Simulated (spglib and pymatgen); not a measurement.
The cell below is in an arbitrary setting: basis, origin, orientation and order of atoms are not standard.

```yaml
crystal:
  lattice:
    - [-10.09168, 0.00000, 0.00000]
    - [0.00000, 0.00000, -11.78800]
    - [-10.09168, -3.43101, 11.78800]
  atoms:
    - { symbol: O, position: [0.55839, 0.39884, 0.96440] }
    - { symbol: O, position: [0.02036, 0.34859, 0.46440] }
    - { symbol: O, position: [0.84664, 0.34859, 0.96440] }
    - { symbol: O, position: [0.80861, 0.94674, 0.46440] }
    - { symbol: O, position: [0.05839, 0.94674, 0.96440] }
    - { symbol: O, position: [0.34664, 0.99699, 0.96440] }
    - { symbol: O, position: [0.45431, 0.64336, 0.96440] }
    - { symbol: O, position: [0.14381, 0.24383, 0.96440] }
    - { symbol: O, position: [0.64381, 0.10175, 0.96440] }
    - { symbol: O, position: [0.91269, 0.70222, 0.46440] }
    - { symbol: O, position: [0.30861, 0.39884, 0.46440] }
    - { symbol: O, position: [0.72319, 0.24383, 0.46440] }
    - { symbol: O, position: [0.22319, 0.10175, 0.46440] }
    - { symbol: O, position: [0.52036, 0.99699, 0.46440] }
    - { symbol: O, position: [0.41269, 0.64336, 0.46440] }
    - { symbol: O, position: [0.95431, 0.70222, 0.96440] }
    - { symbol: Sr, position: [0.68805, 0.77084, 0.96440] }
    - { symbol: Sr, position: [0.18805, 0.57474, 0.96440] }
    - { symbol: Sr, position: [0.67895, 0.57474, 0.46440] }
    - { symbol: Sr, position: [0.17895, 0.77084, 0.46440] }
    - { symbol: Tl, position: [0.35346, 0.31500, 0.96440] }
    - { symbol: Tl, position: [0.50911, 0.81320, 0.46440] }
    - { symbol: Tl, position: [0.51354, 0.31500, 0.46440] }
    - { symbol: Tl, position: [0.35789, 0.81320, 0.96440] }
    - { symbol: Tl, position: [0.85346, 0.03058, 0.96440] }
    - { symbol: Tl, position: [0.00911, 0.53238, 0.46440] }
    - { symbol: Tl, position: [0.01354, 0.03058, 0.46440] }
    - { symbol: Tl, position: [0.85789, 0.53238, 0.96440] }
```

**Question.** What is the symmetry of this crystal? Give space group, standard cell and sites.

**Answer.** Orthorhombic, point group mmm, Pearson symbol oP28; the primitive cell holds 28 atoms. Sites, in one of the equivalent choices of origin:

Space group Pnma (No. 62); a = 10.092 Å, b = 3.431 Å, c = 11.788 Å, α = β = γ = 90.00°

| atom | site | symmetry | x | y | z |
|---|---|---|---|---|---|
| Sr | 4c | .m. | 0.2454 | 0.2500 | 0.6520 |
| Tl | 4c | .m. | 0.0800 | 0.2500 | 0.3922 |
| Tl | 4c | .m. | 0.0756 | 0.2500 | 0.8904 |
| O | 4c | .m. | 0.0869 | 0.2500 | 0.0742 |
| O | 4c | .m. | 0.0208 | 0.7500 | 0.2794 |
| O | 4c | .m. | 0.3751 | 0.2500 | 0.0239 |
| O | 4c | .m. | 0.2897 | 0.2500 | 0.3210 |

Coordinates from mp-4655 of the Materials Project (computed, not measured). By spglib and pymatgen, symprec 0.01 Å.
